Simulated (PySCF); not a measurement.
Gas-phase reaction: SnH4 + 4 C4H6 (butadiene) = Sn(CH3)4 + 4 C3H4 (propyne)

Energies from PySCF, thermal terms from the rigid-rotor harmonic-oscillator model, ideal gas at 1 bar. † marks an energy on the PBE0/def2-TZVP geometry and frequencies; other levels use their own. MP2 freezes the core. All species are closed-shell singlets. B3LYP is the form with VWN-RPA correlation. Sn: scalar-relativistic def2 core potential, no spin-orbit coupling. MP2 isn't extrapolated to the basis-set limit; its ΔH°(298 K) is 118.5 kJ in def2-SVP and 57.3 kJ in def2-TZVPP. The harmonic model lacks anharmonicity and excited electronic states, which grow with temperature; levels with a mode under 35 cm⁻¹ are left out. Internal rotation in C4H6 (butadiene), Sn(CH3)4 is treated as a harmonic vibration of one conformer, which makes the entropy rough.

| level | ΔE electronic, kJ | ΔH°(298 K), kJ | ΔS°(298 K), J/K | ΔG°(2500 K), kJ |
|---|---|---|---|---|
| B3LYP/def2-TZVP† | 161 | 172 | 63 | -29 |
| HF/def2-TZVP† | 156 | 167 | 63 | -34 |
| MP2/def2-TZVPP† | 46 | 57 | 63 | -143 |
| PBE/def2-TZVP† | 164 | 175 | 63 | -26 |
| PBE0/def2-TZVP | 154 | 165 | 63 | -35 |
ΔH° is lowest at MP2/def2-TZVPP† and highest at PBE/def2-TZVP†. No reference value is set beside these.
